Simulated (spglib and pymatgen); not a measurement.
```cif
data_Cd4K8Sn4
_chemical_formula_sum 'K8 Cd4 Sn4'
_space_group_name_H-M_alt 'Ama2'
_space_group_IT_number 40
_space_group_name_Hall 'A 2 -2a'
_cell_length_a 6.57136
_cell_length_b 8.65108
_cell_length_c 11.02243
_cell_angle_alpha 90.000
_cell_angle_beta 90.000
_cell_angle_gamma 90.000
loop_
_space_group_symop_operation_xyz
  'x, y, z'
  '-x, -y, z'
  '-x+1/2, y, z'
  'x+1/2, -y, z'
  'x, y+1/2, z+1/2'
  '-x, -y+1/2, z+1/2'
  '-x+1/2, y+1/2, z+1/2'
  'x+1/2, -y+1/2, z+1/2'
loop_
_atom_site_label
_atom_site_type_symbol
_atom_site_symmetry_multiplicity
_atom_site_Wyckoff_symbol
_atom_site_fract_x
_atom_site_fract_y
_atom_site_fract_z
_atom_site_occupancy
K1 K 4 b 0.75000 0.15003 0.16896 1
K2 K 4 b 0.25000 0.36123 0.32142 1
Cd1 Cd 4 a 0.00000 0.00000 0.49201 1
Sn1 Sn 4 b 0.25000 0.23405 0.99761 1
```

Problem. Describe the stacking of atomic layers parallel to (100) and the surface mesh of an ideal cut.

Solution. Surface mesh 7.006 Å × 7.006 Å, angle 103.7°, area 47.68 Å². The stacking repeats (up to a lateral shift) every 6.571 Å. Layers (atoms within 0.1 Å grouped), per mesh:

```tsv
layer	height (Å)	atoms	gap to next (Å)
1	0.00	K2 Sn	1.64
2	1.64	Cd	1.64
3	3.29	K2 Sn	1.64
4	4.93	Cd	1.64
```

Structure: Materials Project mp-1079679, relaxed with DFT. (spglib and pymatgen; tolerance 0.01 Å.)
